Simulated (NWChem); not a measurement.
Two isomers of C$_{2}$H$_{4}$FNOSi, each optimised at PBE0/def2-SVP with NWChem. Flexible species stand in one conformer each, which need not be the lowest. 

A: N1[Si@@H](OC=1)CF
B: C1=N[Si@H](F)CO1

Task: Which is lower in energy, by how much, and how do their other properties compare?

Result: B is lower by 45.9 kcal/mol in electronic energy; with zero-point energies, B − A = -44.6 kcal/mol.
```csv
,A,B
highest occupied level (eV),-7.87,-7.97
orbital gap (eV),7.55,7.63
dipole (D),1.74,2.36
highest harmonic frequency (cm⁻¹),3152,3170
zero-point energy (kcal/mol),40.2,41.5
```
